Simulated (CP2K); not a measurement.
CP2K 2026.2, DFT, PBE, Gaussian and plane waves, DZVP-MOLOPT bases, GTH-PBE potentials: CaC2, atoms displaced (from the phase in space group 139, mp-2482), 3 atoms. Basis and mesh were picked for this test and aren't claimed converged.

- cell: 4.21, 4.21, 4.21 Å; 125.3, 125.3, 81°
- distance to the nearest atom: 1.23 to 2.58 Å
- task: scf
- basis: C=DZVP-MOLOPT-SR-GTH-q4 Ca=DZVP-MOLOPT-SR-GTH-q10
- GLOBAL/RUN_TYPE: ENERGY_FORCE
- GLOBAL/PRINT_LEVEL: LOW
- QS/METHOD: GPW
- QS/EPS_DEFAULT: 1e-12
- MGRID/CUTOFF: 400 Ry
- MGRID/REL_CUTOFF: 50 Ry
- SCF/SCF_GUESS: ATOMIC
- SCF/EPS_SCF: 1e-06
- SCF/MAX_SCF: 150
- SCF/DIAGONALIZATION/ALGORITHM: STANDARD
- SCF/ADDED_MOS: 6
- SCF/SMEAR/METHOD: FERMI_DIRAC
- SCF/SMEAR/ELECTRONIC_TEMPERATURE: [K] 300
- KPOINTS/SCHEME: MONKHORST-PACK 6 6 8
- KPOINTS/GAMMA_CENTERED: T
- GLOBAL/PREFERRED_DIAG_LIBRARY: ELPA (default)
- MGRID/NGRIDS: 4 (default)
- basis functions: 40

Settings of this run: SCF/MIXING/METHOD = KERKER_MIXING, SCF/MIXING/ALPHA = 0.4, SCF/MIXING/NBUFFER = 8, SCF/MIXING/NMIXING = 2, SCF/MIXING/BETA = 0.5; 2 ranks.

```tsv
step	method	convergence	change of energy (Ha)
1	NoMix/Diag.	1.87323077	-4.80E+01
2	Kerker/Diag.	0.06200180	5.98E-01
3	Kerker/Diag.	0.01404043	-4.60E-01
4	Kerker/Diag.	0.00459718	-1.39E-01
5	Kerker/Diag.	0.00271596	-4.72E-02
6	Kerker/Diag.	0.00143552	-1.81E-02
7	Kerker/Diag.	0.00073537	-7.22E-03
8	Kerker/Diag.	0.00037507	-2.80E-03
9	Kerker/Diag.	0.00019275	-9.67E-04
10	Kerker/Diag.	0.00010049	-2.33E-04
11	Kerker/Diag.	0.00005806	3.46E-05
12	Kerker/Diag.	0.00003755	1.09E-04
13	Kerker/Diag.	0.00002456	1.11E-04
14	Kerker/Diag.	0.00001607	9.04E-05
15	Kerker/Diag.	0.00001051	6.67E-05
16	Kerker/Diag.	0.00000686	4.67E-05
17	Kerker/Diag.	0.00000448	3.16E-05
18	Kerker/Diag.	0.00000293	2.10E-05
19	Kerker/Diag.	0.00000191	1.37E-05
20	Kerker/Diag.	0.00000125	8.85E-06
21	Kerker/Diag.	0.00000082	5.67E-06
```

It converged after 21 SCF steps.

Q: Which change of one setting makes this cycle converge in far fewer steps?

A: This is not unique; one that fits is SCF/MIXING/METHOD = BROYDEN_MIXING (11 SCF steps), all else kept. The other changes of this size gave: SCF/MIXING/METHOD = MULTISECANT_MIXING (not converged). The first change moves the result by: energy under 0.001 meV/atom, forces (largest component) 0.039 meV/Å. Counts are of single runs.
